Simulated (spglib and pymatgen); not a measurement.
LuIn2: orthorhombic, a = 4.5457 Å, b = 13.9797 Å, c = 4.5505 Å, α = 90.00°, β = 90.00°, γ = 90.00°.

### Question
Give the spacings of the planes (3 -2 -1) and (1 -1 2) and the angle between them.

### Answer
d(3 -2 -1) = 1.408 Å, d(1 -1 2) = 2.013 Å, angle between normals 80.4°; both lie in the zone [-5 -7 -1].

### Question
Compute d for (2 0 -1) and (121) and their interplanar angle.

### Answer
d(2 0 -1) = 2.033 Å, d(121) = 2.922 Å, angle between normals 73.3°; both lie in the zone [2 -3 4].

### Question
Compute d for (312) and (102) and their interplanar angle.

### Answer
d(312) = 1.256 Å, d(102) = 2.035 Å, angle between normals 30.2°; both lie in the zone [2 -4 -1].

Structure: Materials Project mp-1206287, relaxed with DFT. (spglib and pymatgen; tolerance 0.01 Å.)
